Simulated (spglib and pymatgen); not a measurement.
K3NaBe2F8: a form to analyse

A powder of K3NaBe2F8 is trigonal.

Simulated powder pattern, Fe Kα, λ = 1.93735 Å (kinematic, ideal powder, no thermal factors, no anomalous dispersion; the 18 strongest lines at most, above 1 %, up to 2θ = 90°):

| 2θ (°) | I/Imax (%) |
|---|---|
| 15.12 | 7.1 |
| 30.51 | 6.0 |
| 38.38 | 57 |
| 39.91 | 100 |
| 42.91 | 7.1 |
| 46.42 | 8.1 |
| 46.49 | 44 |
| 49.10 | 81 |
| 51.05 | 16 |
| 56.57 | 82 |
| 62.90 | 16 |
| 67.80 | 16 |
| 71.46 | 13 |
| 72.48 | 14 |
| 77.68 | 6.6 |
| 80.64 | 4.6 |
| 82.21 | 19 |
| 86.10 | 30 |

Problem. Index the lines and give the lattice centring and cell parameters.

Solution. Centring P, a = 5.6762 Å, b = 5.6762 Å, c = 7.3639 Å, α = 90.00°, β = 90.00°, γ = 120.00°. Lines: 15.12° (0001), 30.51° (0002), 38.38° (0 1 -1 2)+(1 0 -1 2), 39.91° (1 1 -2 0), 42.91° (1 1 -2 1), 46.42° (2 0 -2 0), 46.49° (0003), 49.10° (0 2 -2 1)+(2 0 -2 1), 51.05° (1 1 -2 2), 56.57° (2 0 -2 2)+(0 2 -2 2), 62.90° (1 1 -2 3), 67.80° (0 2 -2 3)+(2 0 -2 3), 71.46° (1 2 -3 2)+(2 1 -3 2), 72.48° (3 0 -3 0), 77.68° (1 1 -2 4), 80.64° (0 3 -3 2)+(3 0 -3 2), 82.21° (0 2 -2 4)+(2 0 -2 4), 86.10° (2 2 -4 0). The structure behind the pattern has space group P-3m1 (No. 164); the lines alone need not fix it.

Coordinates from mp-1211627 of the Materials Project (computed, not measured). (spglib and pymatgen; tolerance 0.01 Å.)
